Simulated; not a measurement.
# Sr2PH (built on the sites of a database entry of Sr2HN): phonons and vibrational spectra, part 2 of 3

Wanted: phonon frequencies of Sr2PH (built on the sites of a database entry of Sr2HN) and what follows from them.

DFT PBEsol, scalar-relativistic, plane waves, PAW.

So far. Step 5 (A first phonon run): The highest optical mode at Γ without the field comes at 561.5 cm⁻¹, but the log warns of the mesh: “the force constants stand on the 6×6×6 k-mesh, whose period is 13.52 times the interband length at k = (0.0000, -0.5000, -0.5000), direct gap 1.727 eV, under 14: take them and everything formed from them as unconverged”. The relaxed cell has a = 4.337, c = 18.704 Å (conventional setting).

The structure was built from a prototype and need not be the compound's stable phase.

### Step 7. Zone-centre response

The zone centre comes first: it holds the modes that light can see, as far as symmetry allows. The response to a homogeneous field gives the Born charges and the dielectric tensor, and its change with displacement the Raman tensors.

File input.yaml:

```yaml
crystal:
  lattice:
    - [2.1683156486, 1.2518776234, 6.2345520272]
    - [-2.1683156486, 1.2518776234, 6.2345520272]
    - [0.0, -2.5037552468, 6.2345520272]
  atoms:
    - { symbol: Sr, position: [0.7505252743, 0.7505252743, 0.7505252743] }
    - { symbol: Sr, position: [0.2494747257, 0.2494747257, 0.2494747257] }
    - { symbol: H, position: [0.0, 0.0, 0.0] }
    - { symbol: P, position: [0.5, 0.5, 0.5] }
kpoints:
  mp_grid: { grid: [9, 9, 9] }
hamiltonian:
  xc: pbesol
scf:
  occupations: { method: fixed }
output:
  eigenvalues: true
phonons:
  method: dfpt
  dielectric: true
  rigid_motions: translations
  raman: true
```

The run is started by

```sh
$ dft run input.yaml --threads 8 --pin off --max-ram 14336MiB --backend cpu --events-out ev --progress --plain --runs-dir out
```

Numbers of over 12 decimals in the logs are rounded to 6 here.

What it wrote:

```text
[...]
Crystal: 4 atoms, lattice volume = 101.541 Å³
Basis set: ecut = 420 eV, 2019 PW (Γ), exchange–correlation on 90×90×90 points (8 copies of the dense FFT grid, shifted against one another)
Bands: 17, of which v1, the nominal top of the filled ones, is band 13 counted from 1 (12 counted from 0)
Symmetry: 12 space group operations
k-points: 205 of 729 (irreducible under 2 space group operations, time reversal used)
[...]
SCF iter   1: F=—  HF=-7743.366375 eV  |F-HF|=—  |Δ(HF+E_count)|=         —  Δρ=4.78e-3  dr2=3.47e-2  ethr=1.77e-3  ⟨swp⟩=6.4  Hψ=19085  notcnv=0  defer=315
[...]
SCF iter   8: F=-7743.356913 eV  HF=-7743.356913 eV  |F-HF|=4.64e-11  |Δ(HF+E_count)|=  2.01e-10  Δρ=2.34e-7  dr2=4.72e-11  ethr=1.00e-12  ⟨swp⟩=15.2  Hψ=38609  notcnv=0
SCF 1 converged in 8 iterations: F = -7743.356913 eV  dr2 = 4.72e-11
[...]
Bands: 14, of which v1, the nominal top of the filled ones, is band 13 counted from 1 (12 counted from 0)
k-points: 110
[...]
Eigensolver: Dense (110 Hₖ)
SCF iter   1: F=—  HF=-7743.353538 eV  |F-HF|=—  |Δ(HF+E_count)|=         —  Δρ=7.54e-5  dr2=1.41e-6  ethr=1.00e-1
[...]
SCF iter   5: F=-7743.353541 eV  HF=-7743.353541 eV  |F-HF|=2.36e-11  |Δ(HF+E_count)|=  2.27e-11  Δρ=2.09e-7  dr2=4.22e-11  ethr=3.03e-12
SCF 1 converged in 5 iterations: F = -7743.353541 eV  dr2 = 4.22e-11
[...]
SCF converged after 8 iterations
Free energy (F): -7743.356913 eV
[...]
Internal energy: -7743.356913 eV  (E = F + TS)
E sigma→0 (E₀):  -7743.356913 eV
Fermi energy:    5.715911 eV
[...]
--- Band table (eV; the first three rows and the last of 205) ---
  k-point 0: bands = [... 9 lower, 2.8822, 4.1121, 5.6128, 5.6128, 9.0507, 9.0507, 9.8493, 10.5710]
  k-point 1: bands = [... 9 lower, 2.8359, 4.2518, 5.5755, 5.6246, 8.7963, 9.1149, 9.4000, 10.0167]
  k-point 2: bands = [... 9 lower, 2.8286, 4.5524, 5.3682, 5.6456, 8.1906, 8.5802, 9.3085, 9.9584]
  k-point 204: bands = [... 9 lower, 2.2718, 5.4624, 5.5132, 5.7118, 8.2689, 8.6442, 9.4399, 9.6317]
[...]
ASR residual: 3.610e-4 → 0.000e0 eV/Å²; symmetrization residual: 5.085e-7 eV/Å²
  ASR residual per site (eV/Å²): 3.61e-4 3.61e-4 1.51e-4 3.45e-5
[...]
ε∞ (high-frequency dielectric tensor):
        6.743118     0.000000     0.000000
        0.000000     6.743118     0.000000
        0.000000     0.000000     6.747440
  ε⁰ (static dielectric tensor: ions relaxed, cell fixed):
       25.434352     0.000000     0.000000
        0.000000    25.434352    -0.000000
        0.000000    -0.000000    15.952266
  ε⁰ − ε∞ (ionic part):
       18.691234     0.000000     0.000000
        0.000000    18.691234    -0.000000
        0.000000    -0.000000     9.204826
[...]
Born effective charges Z* (e; rows j = field, columns β = displacement):
    site 0:
         2.34472    0.00000   -0.00000
         0.00000    2.34472   -0.00000
        -0.00000   -0.00000    2.02107
    site 1:
         2.34472    0.00000   -0.00000
         0.00000    2.34472   -0.00000
         0.00000   -0.00000    2.02107
    site 2:
        -1.32011    0.00000   -0.00000
         0.00000   -1.32011   -0.00000
         0.00000    0.00000   -1.39942
    site 3:
        -3.36933    0.00000    0.00000
        -0.00000   -3.36933    0.00000
         0.00000    0.00000   -2.64271
  Z* charge neutrality: 5.827e-4 e pre-enforcement
[...]
optical modes at Γ without the LO–TO term, one row a degenerate level:
      ω (cm⁻¹)  modes    IR ((D/Å)²/amu)  static Raman (Å⁴/amu)  depolarisation
        107.65      2             0.0000                22.6275           0.750
        158.67      1             0.0000               706.6333           0.031
        206.18      2            56.9470                 0.0000               —
        211.64      1            14.2394                 0.0000               —
        321.65      2            45.5268                 0.0000               —
        561.52      1            37.9365                 0.0000               —
  optical modes at Γ + LO–TO along q̂ = [1.0000, 0.0000, 0.0000]:
      ω (cm⁻¹)  modes    IR ((D/Å)²/amu)  static Raman (Å⁴/amu)  depolarisation
        107.65      2             0.0000                22.6275           0.750
        158.67      1             0.0000               706.6333           0.031
        206.18      1            28.4735                 0.0000               —
        211.64      1            14.2394                 0.0000               —
        265.70      1             1.8027                 0.0000               —
        321.65      1            22.7634                 0.0000               —
        484.74      1            49.4342                 0.0000               —
        561.52      1            37.9365                 0.0000               —
  optical modes at Γ + LO–TO along q̂ = [0.0000, 1.0000, 0.0000]:
      ω (cm⁻¹)  modes    IR ((D/Å)²/amu)  static Raman (Å⁴/amu)  depolarisation
        107.65      2             0.0000                22.6275           0.750
        158.67      1             0.0000               706.6333           0.031
        206.18      1            28.4735                 0.0000               —
        211.64      1            14.2394                 0.0000               —
        265.70      1             1.8027                 0.0000               —
        321.65      1            22.7634                 0.0000               —
        484.74      1            49.4342                 0.0000               —
        561.52      1            37.9365                 0.0000               —
  optical modes at Γ + LO–TO along q̂ = [0.0000, 0.0000, 1.0000]:
      ω (cm⁻¹)  modes    IR ((D/Å)²/amu)  static Raman (Å⁴/amu)  depolarisation
        107.65      2             0.0000                22.6275           0.750
        158.67      1             0.0000               706.6333           0.031
        206.18      2            56.9470                 0.0000               —
        273.00      1             6.1593                 0.0000               —
        321.65      2            45.5268                 0.0000               —
        669.32      1            46.0166                 0.0000               —
```

It took 71 s on 8 threads of AMD EPYC 9R45, shared host; peak memory 2.2 GiB; 8.6 min of CPU time.

Reading the cycles: dr2 is the Hartree energy of the density residual (eV), the measure of convergence; HF is the Harris–Foulkes estimate of the energy, which meets the free energy F at convergence.

Numbers from this step:

```
sum-rule residual before enforcement     : 3.61e-4 eV/Å²
miss of the charge sum rule              : 5.83e-4 e
estimated error of the dielectric tensor : 0.01932
estimated error of the Born charges      : 0.01140 e
```

Without the LO-TO term. Patterns of degenerate modes are one choice out of their space. The modes at Γ (shares of kinetic energy by element, %):

| mode | frequency (cm⁻¹) | symmetry | Sr % | H % | P % |
| --- | --- | --- | --- | --- | --- |
| 1 | 0.0 | acoustic | 85 | 0 | 15 |
| 2 | 0.0 | acoustic | 85 | 0 | 15 |
| 3 | 0.0 | acoustic | 85 | 0 | 15 |
| 4 | 107.7 | Eg | 100 | 0 | 0 |
| 5 | 107.7 | Eg | 100 | 0 | 0 |
| 6 | 158.7 | A1g | 100 | 0 | 0 |
| 7 | 206.2 | Eu | 15 | 12 | 73 |
| 8 | 206.2 | Eu | 15 | 12 | 73 |
| 9 | 211.6 | A2u | 15 | 3 | 82 |
| 10 | 321.6 | Eu | 1 | 87 | 12 |
| 11 | 321.6 | Eu | 1 | 87 | 12 |
| 12 | 561.5 | A2u | 0 | 97 | 3 |

Displacements in mode 4 (107.7 cm⁻¹), the largest set to 1:
```
Sr1 -1.00  0.00  0.00
Sr2  1.00  0.00  0.00
H3   0.00  0.00  0.00
P4   0.00  0.00  0.00
```

Displacements in mode 11 (321.6 cm⁻¹), the largest set to 1:
```
Sr1  0.01  0.00  0.00
Sr2  0.01  0.00  0.00
H3   1.00  0.00  0.00
P4  -0.07  0.00  0.00
```

Optical modes at the zone centre, without and with the macroscopic field of the longitudinal modes; each column is sorted by frequency, so a row need not hold one and the same mode. Modes with and without the field, by row:

| rank among optical modes | no field (cm⁻¹) | q along (1, 0, 0) (cm⁻¹) | q along (0, 0, 1) (cm⁻¹) |
| --- | --- | --- | --- |
| 1 | 107.7 | 107.7 | 107.7 |
| 2 | 107.7 | 107.7 | 107.7 |
| 3 | 158.7 | 158.7 | 158.7 |
| 4 | 206.2 | 206.2 | 206.2 |
| 5 | 206.2 | 211.6 | 206.2 |
| 6 | 211.6 | 265.7 | 273 |
| 7 | 321.6 | 321.6 | 321.6 |
| 8 | 321.6 | 484.7 | 321.6 |
| 9 | 561.5 | 561.5 | 669.3 |

Born charge (rows field, columns displacement) (e), principal values of the symmetric part by kind of site:

| atom | atoms with these values | low | middle | high | mean |
| --- | --- | --- | --- | --- | --- |
| Sr1 | 2 | 2.02 | 2.34 | 2.34 | 2.24 |
| H3 | 1 | -1.40 | -1.32 | -1.32 | -1.35 |
| P4 | 1 | -3.37 | -3.37 | -2.64 | -3.13 |

In full for P4:

```
-3.37  0.00  0.00
 0.00 -3.37  0.00
 0.00  0.00 -2.64
```

High-frequency dielectric tensor:

```
6.74 0.00 0.00
0.00 6.74 0.00
0.00 0.00 6.75
```

Static dielectric tensor (ions relaxed, fixed cell):

```
25.43  0.00  0.00
 0.00 25.43  0.00
 0.00  0.00 15.95
```

Transverse modes. Lines of the infrared spectrum (strongest = 100):

| position (cm⁻¹) | label | relative intensity |
| --- | --- | --- |
| 108 | Eg | 0.0 |
| 159 | A1g | 0.0 |
| 206 | Eu | 100 |
| 212 | A2u | 25 |
| 322 | Eu | 80 |
| 562 | A2u | 67 |

Activity x (w_L - w)^4 (n + 1)/w, 532 nm, 300 K; the tensors are static ones, while 532 nm light lies above the computed direct gap, where resonance would change the heights; modes without the macroscopic field alone. Lines of the Raman spectrum (strongest = 100):

| position (cm⁻¹) | label | relative intensity |
| --- | --- | --- |
| 108 | Eg | 6.3 |
| 159 | A1g | 100 |
| 206 | Eu | 0.0 |
| 212 | A2u | 0.0 |
| 322 | Eu | 0.0 |
| 562 | A2u | 0.0 |

Before it was imposed, the acoustic sum rule was missed by 3.6e-4 eV/Å² and the charge sum rule by 5.8e-4 e. Small misses are needed for a sound result but don't prove that mesh and cutoff are converged. Against the first mesh the highest mode moved by -0.0 cm⁻¹. The lowest optical mode is real, 108 cm⁻¹.

### Step 8. Response at finite wavevector

Stability and thermal properties need the whole zone. Linear response on a 3×3×3 q mesh gives force constants as far as a supercell of that size would, and the tensors from the zone-centre run are typed in so that the long-range dipole term is interpolated apart.

input.yaml, the sections that differ from step 7:

```yaml
phonons:
  method: dfpt
  qmesh: [3, 3, 3]
  temperatures: { t_max: 1000, t_step: 50 }
  qpath:
    path:
      - [[0.0, 0.0, 0.0], [0.5, 0.5, 0.5], [0.80645378, 0.19354622, 0.5]]
      - [[0.5, -0.19354622, 0.19354622], [0.5, 0.0, 0.0], [0.0, 0.0, 0.0], [0.34677311, -0.34677311, 0.0]]
      - [[0.65322689, 0.0, 0.34677311], [0.5, 0.0, 0.5], [0.0, 0.0, 0.0]]
    npoints: 10
  non_analytic_term:
    high_frequency_dielectric_tensor: [[6.7431, 0.0, 0.0], [0.0, 6.7431, 0.0], [0.0, 0.0, 6.7474]]
    born_effective_charges:
      - { species: Sr, tensor: [[2.3447, 0.0, 0.0], [0.0, 2.3447, 0.0], [0.0, 0.0, 2.0211]] }
      - { species: Sr, tensor: [[2.3447, 0.0, 0.0], [0.0, 2.3447, 0.0], [0.0, 0.0, 2.0211]] }
      - { species: H, tensor: [[-1.3201, 0.0, 0.0], [0.0, -1.3201, 0.0], [0.0, 0.0, -1.3994]] }
      - { species: P, tensor: [[-3.3693, 0.0, 0.0], [0.0, -3.3693, 0.0], [0.0, 0.0, -2.6427]] }
    source: "zone-centre run at this cell"
# crystal, kpoints, hamiltonian, scf, output: as in step 7
```

What it wrote:

```text
Warning: phonons: the dynamical matrix that this run interpolates holds no multipole term above the dipole-dipole one, and a site of this crystal is no centre of inversion, so its interpolated transverse optical and acoustic branches and sound speeds can stay off near Gamma, and the density of states and the thermodynamics with them. What a run solves at a wave vector of phonons.qpoints, Gamma apart, where the deck admits one, is free of this, and under fd what a larger phonons.supercell samples
[...]
Crystal: 4 atoms, lattice volume = 101.541 Å³
Basis set: ecut = 420 eV, 2019 PW (Γ), exchange–correlation on 90×90×90 points (8 copies of the dense FFT grid, shifted against one another)
Bands: 17, of which v1, the nominal top of the filled ones, is band 13 counted from 1 (12 counted from 0)
Symmetry: 12 space group operations
k-points: 85 of 729
[...]
SCF iter   1: F=—  HF=-7743.366328 eV  |F-HF|=—  |Δ(HF+E_count)|=         —  Δρ=4.78e-3  dr2=3.47e-2  ethr=1.77e-3  ⟨swp⟩=6.4  Hψ=7900  notcnv=0  defer=122
[...]
SCF iter   9: F=-7743.356913 eV  HF=-7743.356913 eV  |F-HF|=2.73e-12  |Δ(HF+E_count)|=  8.09e-11  Δρ=4.45e-8  dr2=2.12e-12  ethr=1.00e-12  ⟨swp⟩=14.5  Hψ=13018  notcnv=0
SCF 1 converged in 9 iterations: F = -7743.356913 eV  dr2 = 2.12e-12
[...]
DFPT response loops at q = (0, 0, 0) (fractional): preconditioner auto → Resta (q_TF=auto, 2.174 Å⁻¹)  ε∞=6.6 (no band partly filled); β = 1.00, the filter's whole step (`scf.mixing.beta` (0.50) is not read by the response loops at its default; to damp them type it under 1.00, their step now; it binds the ground state too); Broyden in place of MSR1
[...]
SCF converged after 9 iterations
Free energy (F): -7743.356913 eV
[...]
Internal energy: -7743.356913 eV  (E = F + TS)
E sigma→0 (E₀):  -7743.356913 eV
Fermi energy:    5.715911 eV
[...]
--- Band table (eV; the first three rows and the last of 85) ---
  k-point 0: bands = [... 9 lower, 2.8822, 4.1121, 5.6128, 5.6128, 9.0507, 9.0507, 9.8493, 10.5710]
  k-point 1: bands = [... 9 lower, 2.8359, 4.2518, 5.5755, 5.6246, 8.7963, 9.1149, 9.4000, 10.0167]
  k-point 2: bands = [... 9 lower, 2.8286, 4.5524, 5.3682, 5.6456, 8.1906, 8.5802, 9.3085, 9.9584]
  k-point 84: bands = [... 9 lower, 2.2718, 5.4624, 5.5132, 5.7118, 8.2689, 8.6442, 9.4399, 9.6317]
--- Phonons (Γ-DFPT): 6 representative perturbations + reference (Σ response iterations 19) ---
  ASR residual: 2.987e-5 → 0.000e0 eV/Å²; symmetrization residual: 1.165e-7 eV/Å²
  ASR residual per site (eV/Å²): 2.99e-5 2.99e-5 1.01e-5 1.20e-5
[...]
--- Phonons (arbitrary-q DFPT): 6 irreducible q on the 3×3×3 mesh ---
  q = [0.0000, 0.0000, 0.0000] (star 1, of the zone-centre solve; hermiticity 4.34e-8, symmetrization 2.11e-14): -0.00 -0.00 -0.00 107.65 107.65 158.67 206.18 206.18 211.64 321.65 321.65 561.52
  q = [0.0000, 0.0000, 0.3333] (star 6, 9 solved perturbations on 405 of 729 k-point pairs; hermiticity 1.00e-7, symmetrization 2.28e-11): 59.69 71.97 89.81 93.72 119.61 135.86 205.85 226.60 262.35 339.08 478.93 568.00
  q = [0.0000, 0.3333, 0.3333] (star 6, 6 solved perturbations in 3402 linear systems a pass and spin channel, the states on 729 of 729 k-point pairs; hermiticity 8.24e-8, symmetrization 1.77e-11): 30.12 55.60 94.06 94.20 113.23 147.64 198.78 229.08 252.07 333.94 434.09 568.73
[...]
sum rule: each row above includes the acoustic sum rule's correction from the zone centre's row sums; it moved no ω² by more than (1.65 cm⁻¹)²
  mesh force constants: q→R imaginary residual 1.24e-16; ASR residual 2.987e-5 → 0.000e0 eV/Å²; symmetrization residual 2.665e-15 eV/Å²
  interpolated dispersion: 74 rows × 12 modes
  density of states and harmonic sums: on the 18×18×18 q-mesh, interpolated from the force constants of a 3×3×3 supercell (with the dipole–dipole term of supplied tensors)
  largest difference from the sums on the solved wave vectors: F 2.73e-2 eV, S 3.42e-5 and C_V 8.39e-6 eV/K
  zero-point energy: 0.159622 eV/cell   skipped modes (ω ≤ 0): 109, of them read as no rigid motion or as one in doubt: 106 (1.919e-1 modes/cell left out, lowest -40.50 cm⁻¹)   left out of the sums: 1.60e-2 of the cell's modes: C_V's classical limit lies that fraction below 3 k_B per atom; for a crystal, a wire or a layer, F and S can be off by more, and a phonons.interpolated_qmesh denser along its periods is the remedy for the sampling
```

The job ended after 3.1 min (8 threads; peak memory 3 GiB; 24 min of CPU time).

Numbers from this step:

* sum-rule residual before enforcement: 2.99e-5 eV/Å²
* lowest frequency on the path: -40.50 cm⁻¹
* highest frequency on the path or at a solved wavevector: 673.8 cm⁻¹
* lowest mode on the q mesh (acoustic modes at Γ apart): 27.59 cm⁻¹

Frequencies (cm⁻¹) solved at each irreducible wavevector; negative means imaginary. Frequencies by wavevector, by row:

| q in reciprocal lattice units | star | mode 1 | mode 2 | mode 3 | mode 4 | mode 10 | mode 11 | mode 12 |
| --- | --- | --- | --- | --- | --- | --- | --- | --- |
| 0 0 0 | 1 | 0 | 0 | 0 | 107.7 | 321.6 | 321.6 | 561.5 |
| 0 0 0.3333 | 6 | 59.7 | 72 | 89.8 | 93.7 | 339.1 | 478.9 | 568 |
| 0 0.3333 0.3333 | 6 | 30.1 | 55.6 | 94.1 | 94.2 | 333.9 | 434.1 | 568.7 |
| 0 0.3333 -0.3333 | 6 | 27.6 | 95 | 100.2 | 101.4 | 392 | 417.2 | 559.7 |
| 0.3333 0.3333 0.3333 | 2 | 37.9 | 37.9 | 40.5 | 101.8 | 326.3 | 326.3 | 672.6 |
| 0.3333 0.3333 -0.3333 | 6 | 27.6 | 61.5 | 82.1 | 95.9 | 338.3 | 412.1 | 573.3 |

Interpolated from a 3×3×3 q mesh, with the LO-TO term (at Γ the limit along the path; where Γ stands inside the path, tables give the limit on arrival). Phonon branches along the path, in cm⁻¹:

| point | branch 1 | branch 2 | branch 3 | branch 4 | branch 9 | branch 10 | branch 11 | branch 12 |
| --- | --- | --- | --- | --- | --- | --- | --- | --- |
| Γ | 0 | 0 | 0 | 108 | 273 | 322 | 322 | 669 |
| halfway | 31 | 31 | 34 | 104 | 275 | 325 | 325 | 672 |
| T | 44 | 44 | 46 | 100 | 276 | 328 | 328 | 674 |
| halfway | -25 | 67 | 69 | 98 | 249 | 336 | 401 | 591 |
| H2 | 12 | 96 | 98 | 101 | 248 | 395 | 402 | 558 |
| jump to H0 | 12 | 96 | 98 | 101 | 248 | 395 | 402 | 558 |
| halfway | 58 | 84 | 98 | 100 | 254 | 375 | 451 | 564 |
| L | 69 | 91 | 96 | 96 | 268 | 351 | 472 | 566 |
| halfway | 49 | 55 | 78 | 97 | 260 | 330 | 481 | 569 |
| Γ | 0 | 0 | 0 | 108 | 266 | 322 | 473 | 572 |
| halfway | 49 | 62 | 86 | 98 | 255 | 340 | 482 | 565 |
| S0 | 21 | 96 | 99 | 102 | 245 | 395 | 409 | 559 |
| jump to S2 | 21 | 96 | 99 | 102 | 245 | 395 | 409 | 559 |
| halfway | -33 | 83 | 96 | 98 | 246 | 362 | 405 | 556 |
| F | -40 | 67 | 95 | 97 | 246 | 341 | 408 | 555 |
| halfway | 36 | 44 | 94 | 96 | 258 | 328 | 449 | 580 |
| Γ | 0 | 0 | 0 | 108 | 266 | 322 | 449 | 591 |

Tetrahedra on a 18×18×18 mesh, mean over bins of 10 cm-1. Interpolated from a 3×3×3 q mesh. Phonon density of states against wavenumber; read off at these points:

| wavenumber (cm⁻¹) | phonon density of states (1/cm⁻¹/cell) |
| --- | --- |
| -45 | 1.0e-5 |
| -25 | 0.00663 |
| 5 | 0.00366 |
| 25 | 0.0173 |
| 55 | 0.0325 |
| 75 | 0.0373 |
| 95 | 0.117 |
| 105 | 0.0627 |
| 125 | 0.0274 |
| 145 | 0.0435 |
| 155 | 0.0114 |
| 175 | 2.3e-4 |
| 205 | 0.0364 |
| 225 | 0.0383 |
| 235 | 0.0504 |
| 255 | 0.0571 |
| 275 | 1.1e-4 |
| 305 | 0 |
| 325 | 0.0183 |
| 355 | 0.0161 |
| 375 | 0.00829 |
| 405 | 0.0183 |
| 425 | 0.0106 |
| 455 | 0.00942 |
| 475 | 0.00802 |
| 505 | 0 |
| 525 | 0 |
| 555 | 0.0157 |
| 565 | 0.0484 |
| 575 | 0.0120 |
| 605 | 0.00322 |
| 625 | 0.00206 |
| 655 | 0.00125 |
| 675 | 1.0e-4 |

(Part 2 of 3 ends here.)

[Logs are printed without paths, hosts, clocks, repeated set-up lines and the standing remarks that a program may print on its own settings, such as how far it seeks lower states.]

[Hosts, paths, dates, database ids (printed as entryN), source tags and the programs' standing remarks are cut or masked in the printed files.]
